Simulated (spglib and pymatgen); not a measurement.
Ti$_{2}$AlC in P6₃/mmc

Space group P6₃/mmc (No. 194); a = 3.0574 Å, b = 3.0574 Å, c = 13.6860 Å, α = 90.00°, β = 90.00°, γ = 120.00°

```
atom  site  symmetry       x       y       z
----  ----  --------  ------  ------  ------
Ti      4f       3m.  0.3333  0.6667  0.0840
Al      2d      -6m2  0.6667  0.3333  0.2500
C       2a      -3m.  0.0000  0.0000  0.0000
```

In the conventional cell, repeated periodically, the Al atom at (0.6667, 0.3333, 0.2500) of the first cell is replaced by Sc; no atom relaxes.

Task: Give the symmetry of the changed crystal and its independent sites.

Result: Hexagonal, point group -6m2 (order 12, from 24), Pearson symbol hP8. Sites in one of the equivalent settings:

Space group P-6m2 (No. 187); a = 3.057 Å, b = 3.057 Å, c = 13.686 Å, α = 90.00°, β = 90.00°, γ = 120.00°

```
atom  site  symmetry       x       y       z
----  ----  --------  ------  ------  ------
Ti      2h       3m.  0.3333  0.6667  0.1660
Ti      2i       3m.  0.6667  0.3333  0.3340
Al      1d      -6m2  0.3333  0.6667  0.5000
Sc      1e      -6m2  0.6667  0.3333  0.0000
C       2g       3m.  0.0000  0.0000  0.2500
```

Coordinates from mp-12990 of the Materials Project (computed, not measured). (spglib and pymatgen; tolerance 0.01 Å.)
